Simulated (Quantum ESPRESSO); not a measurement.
Cs₂LiYI₆, space group Fm-3m (No. 225):

```
Cs2LiYI6
1.0
    0.00000     5.99017     5.99017
    5.99017     0.00000     5.99017
    5.99017     5.99017     0.00000
Cs Li Y I
2 1 1 6
Direct
  0.75000   0.75000   0.75000
  0.25000   0.25000   0.25000
  0.50000   0.50000   0.50000
  0.00000   0.00000   0.00000
  0.74862   0.25138   0.25138
  0.25138   0.74862   0.74862
  0.25138   0.74862   0.25138
  0.74862   0.25138   0.74862
  0.25138   0.25138   0.74862
  0.74862   0.74862   0.25138
```
The geometry is a computed Materials Project entry, not a measured one. It is Cs2LiYI6 in Fm-3m; whether this form has been observed was not checked. Stability against distortions was not tested. The run has no spin polarisation.

```
site  Wyckoff letter  site symmetry
----  --------------  -------------
Cs                 c           -43m
Li                 b           m-3m
Y                  a           m-3m
I                  e            4mm
```

Cores are frozen. I had no test against all-electron runs. Spin–orbit coupling is left out, a limit on I.

Q: Where does symmetry force the field gradient to vanish or to be axial, and what does PBE PAW (JTH datasets; density from pw.x of a modified build of Quantum ESPRESSO, gradients reconstructed from it by a script) give?

A: 
| site | by symmetry | Vzz (a.u.) | η_Q |
|---|---|---|---|
| Cs | vanishes (cubic site) | 0 | – |
| Li | vanishes (cubic site) | 0 | – |
| Y | vanishes (cubic site) | 0 | – |
| I | axial, η = 0 (an axis of order 3 or more) | 1.931 | 0.00 |
